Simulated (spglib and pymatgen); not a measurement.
An unreduced description of a crystal follows.

```xyz
5
Lattice="5.4513 2.4292 1.5468 1.5798 0.3582 -3.2522 -0.0462 2.2235 -5.9125" Properties=species:S:1:pos:R:3 pbc="T T T"
Ca     5.1287     3.3314    -5.5726
H      1.9270     2.3888    -7.7212
H      2.3213     2.1071    -4.8678
O      3.0220     2.7487    -4.6327
O      5.6645     3.5518    -3.2619
```

### Question
Reduce this cell to its standard setting and name the space group.

### Answer
Monoclinic, point group 2, Pearson symbol mS10; the primitive cell holds 5 atoms. Sites, in one of the equivalent choices of origin:

Space group C2 (No. 5); a = 6.3170 Å, b = 3.5914 Å, c = 5.0112 Å, α = γ = 90.00°, β = 97.25°

```json
[
 {"atom": "Ca", "site": "2a", "symmetry": "2", "x": "0.0000", "y": "0.0550", "z": "0.0000"},
 {"atom": "H", "site": "4c", "symmetry": "1", "x": "0.2889", "y": "0.1420", "z": "0.5835"},
 {"atom": "O", "site": "4c", "symmetry": "1", "x": "0.1924", "y": "0.5536", "z": "0.2303"}
]
```

Structure: Materials Project mp-626644, relaxed with DFT. Analysis: spglib and pymatgen, 0.01 Å.
